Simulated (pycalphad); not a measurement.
All values are pycalphad results on the COST 507 light-alloy database (1999) (1 atm), not direct measurements. The database dates from 1999; later assessments differ in places, in temperatures and in the compounds included. Kinetics are ignored, which matters at the lower temperatures.

Problem. How does the equilibrium phase assembly of Ti-33.12Fe (wt.%) change on cooling from 2150 K to 500 K?

Solution. 
```tsv
T (K)	phases above	phases below
1370.7	liquid	FETI + liquid
1349.3	FETI + liquid	bcc + FETI
849.4	bcc + FETI	FETI + hcp
```
Changes were sought between steps of 75 K, so a narrower field can be missed.

Database names, with the compositions (at.%) that they take in these runs: FETI: Ti 50 Fe 50.
